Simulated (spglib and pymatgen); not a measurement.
Simulated powder pattern, Fe Kα, λ = 1.93735 Å (kinematic, ideal powder, no thermal factors, no anomalous dispersion; the 14 strongest lines at most, above 1 %, up to 2θ = 90°):

| 2θ (°) | I/Imax (%) |
|---|---|
| 31.76 | 100 |
| 44.24 | 29 |
| 46.81 | 9.8 |
| 54.26 | 19 |
| 57.68 | 11 |
| 66.37 | 14 |
| 73.55 | 29 |
| 77.34 | 13 |
| 79.55 | 5.1 |
| 85.10 | 11 |
| 86.94 | 13 |

Question: Pick the candidate that matches the pattern.
(A) ZnCoF6, R-3, hexagonal axes (No. 148), a = b = 4.8773 Å, c = 12.9758 Å, α = β = 90.00°, γ = 120.00°
(B) Rb2ZnF4, I4/mmm (No. 139), a = b = 4.1228 Å, c = 13.6825 Å, α = β = γ = 90.00°
(C) ZnCo3C, Pm-3m (No. 221), a = b = c = 3.7270 Å, α = β = γ = 90.00°
(D) ZnGa11Co4, P2/m (No. 10), a = 6.1813 Å, b = 6.3145 Å, c = 6.2408 Å, α = γ = 90.00°, β = 90.09°

Answer: A, ZnCoF6, R-3, hexagonal axes (No. 148), a = b = 4.8773 Å, c = 12.9758 Å, α = β = 90.00°, γ = 120.00°

Other candidates: Rb2ZnF4, DFT-relaxed, Materials Project mp-1025286; ZnCo3C, DFT-relaxed, Materials Project mp-10271; ZnGa11Co4, DFT-relaxed, Materials Project mp-1215609.

Structure: Materials Project mp-1392030, relaxed with DFT. By spglib and pymatgen, symprec 0.01 Å.
